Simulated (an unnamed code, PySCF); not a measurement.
Isomers of CH5BOS: 1 is CB(O)S, 2 is CSBO; one conformer of each (the lowest of an xTB search), B3LYP-D3(BJ)/def2-TZVP minima.
Isomer 1 (charge 0, multiplicity 1):
```xyz
9

C     -1.0383    -0.3402    -0.0973
B      0.3153     0.3737     0.2391
O      0.3117     1.7092     0.5061
S      1.9198    -0.5175     0.2922
H     -1.2553    -1.1297     0.6275
H     -0.9978    -0.8229    -1.0773
H     -1.8718     0.3635    -0.0956
H      1.1696     2.0972     0.7084
H      1.4467    -1.7334    -0.0199
```
Isomer 2 (charge 0, multiplicity 1):
```xyz
9

C     -1.58850     0.07561    -0.05703
S      0.03773     0.54068    -0.74871
B      1.18263    -0.18197     0.44847
O      2.52779    -0.05898     0.31604
H     -1.65057    -1.00111     0.07723
H     -1.75816     0.58146     0.89007
H     -2.34179     0.39290    -0.77464
H      0.76902    -0.78960     1.38574
H      2.82186     0.44101    -0.45386
```

No zero-point or thermal terms.

Rows in 6-31G* carry no dispersion term and start afresh at each structure (6-31G* with six Cartesian d functions). MP2/6-31G* freezes PySCF's default core.

Programs: unnamed code (Gaussian basis) for Hartree–Fock, density functionals and correlated methods; PySCF for 6-31G* rows. Each number belongs to the level named beside it.

Problem. One of these levels gives 12.63 kcal/mol for the electronic energy of isomer 2 less that of isomer 1. Which?
A. BLYP/def2-TZVPP
B. HF/cc-pV(T+d)Z
C. MP2/6-31G*

Solution. A, BLYP/def2-TZVPP. The others give 13.80 (HF/cc-pV(T+d)Z), 10.71 (MP2/6-31G*)

The unnamed code is a program for electronic structure.
